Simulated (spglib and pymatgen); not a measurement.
```cif
data_B4CrTa
_chemical_formula_sum 'Ta1 Cr1 B4'
_space_group_name_H-M_alt 'P6/mmm'
_space_group_IT_number 191
_space_group_name_Hall '-P 6 2'
_cell_length_a 3.06880
_cell_length_b 3.06880
_cell_length_c 6.20777
_cell_angle_alpha 90.000
_cell_angle_beta 90.000
_cell_angle_gamma 120.000
loop_
_atom_site_label
_atom_site_type_symbol
_atom_site_symmetry_multiplicity
_atom_site_Wyckoff_symbol
_atom_site_fract_x
_atom_site_fract_y
_atom_site_fract_z
_atom_site_occupancy
Ta1 Ta 1 b 0.00000 0.00000 0.50000 1
Cr1 Cr 1 a 0.00000 0.00000 0.00000 1
B1 B 4 h 0.33333 0.66667 0.23345 1
```

Question: How many optical modes are there at Γ, of which symmetry, and which show in IR and Raman spectra?

Answer: Point group 6/mmm, 6 atoms in the primitive cell, 18 modes. Γ = A1g + B1g + E1g + E2g + 3A2u + B2u + 3E1u + E2u. Acoustic: A2u + E1u. IR active: 2A2u + 2E1u. Raman active: A1g + E1g + E2g. Silent: B1g + B2u + E2u. (Labels as in phonopy's character tables, standard setting.)

Question: State what symmetry allows for the dielectric, piezoelectric and elastic tensors.

Answer: 
```
Item                                                                                    Value
------------------------  -------------------------------------------------------------------
Point group                                                                             6/mmm
Centre of inversion                                                                       yes
Chiral (Sohncke) group                                                                     no
Spontaneous polarisation                                                            forbidden
Dielectric tensor                                       2 independent; non-zero ε11, ε22, ε33
Piezoelectric tensor                                                                 all zero
Elastic tensor            5 independent; non-zero C11, C12, C13, C22, C23, C33, C44, C55, C66
```

(Cartesian frame: a along x, b in the xy plane; Voigt indices.)

Coordinates from mp-1217958 of the Materials Project (computed, not measured). By spglib and pymatgen, symprec 0.01 Å.
